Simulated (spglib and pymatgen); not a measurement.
**K₂SrV₄O₁₂ in P4/nbm**

Space group P4/nbm, origin choice 1 (No. 125); a = 10.923 Å, b = 10.923 Å, c = 5.359 Å, α = 90.00°, β = 90.00°, γ = 90.00°

```
atom  site  symmetry       x       y       z
----  ----  --------  ------  ------  ------
K       4f     ..2/m  0.2500  0.2500  0.5000
Sr      2b       422  0.5000  0.5000  0.5000
V       8k       .2.  0.0000  0.2799  0.0000
O      16n         1  0.1945  0.0456  0.2376
O       8m       ..m  0.1245  0.3755  0.1039
```

Problem. List all atoms of the conventional cell.

Solution. 38 atoms, in fractional coordinates:

| atom | x | y | z |
|---|---|---|---|
| K | 0.2500 | 0.2500 | 0.5000 |
| K | 0.2500 | 0.7500 | 0.5000 |
| K | 0.7500 | 0.2500 | 0.5000 |
| K | 0.7500 | 0.7500 | 0.5000 |
| Sr | 0.0000 | 0.0000 | 0.5000 |
| Sr | 0.5000 | 0.5000 | 0.5000 |
| V | 0.0000 | 0.2799 | 0.0000 |
| V | 0.0000 | 0.7201 | 0.0000 |
| V | 0.2201 | 0.5000 | 0.0000 |
| V | 0.2799 | 0.0000 | 0.0000 |
| V | 0.5000 | 0.2201 | 0.0000 |
| V | 0.5000 | 0.7799 | 0.0000 |
| V | 0.7201 | 0.0000 | 0.0000 |
| V | 0.7799 | 0.5000 | 0.0000 |
| O | 0.0456 | 0.1945 | 0.7624 |
| O | 0.0456 | 0.8055 | 0.2376 |
| O | 0.1945 | 0.0456 | 0.2376 |
| O | 0.1945 | 0.9544 | 0.7624 |
| O | 0.3055 | 0.4544 | 0.7624 |
| O | 0.3055 | 0.5456 | 0.2376 |
| O | 0.4544 | 0.3055 | 0.2376 |
| O | 0.4544 | 0.6945 | 0.7624 |
| O | 0.5456 | 0.3055 | 0.7624 |
| O | 0.5456 | 0.6945 | 0.2376 |
| O | 0.6945 | 0.4544 | 0.2376 |
| O | 0.6945 | 0.5456 | 0.7624 |
| O | 0.8055 | 0.0456 | 0.7624 |
| O | 0.8055 | 0.9544 | 0.2376 |
| O | 0.9544 | 0.1945 | 0.2376 |
| O | 0.9544 | 0.8055 | 0.7624 |
| O | 0.1245 | 0.3755 | 0.1039 |
| O | 0.1245 | 0.6245 | 0.8961 |
| O | 0.3755 | 0.1245 | 0.8961 |
| O | 0.3755 | 0.8755 | 0.1039 |
| O | 0.6245 | 0.1245 | 0.1039 |
| O | 0.6245 | 0.8755 | 0.8961 |
| O | 0.8755 | 0.3755 | 0.8961 |
| O | 0.8755 | 0.6245 | 0.1039 |

The structure is the DFT-relaxed one (GGA, GGA+U or r2SCAN) of Materials Project entry mp-19075. By spglib and pymatgen, symprec 0.01 Å.
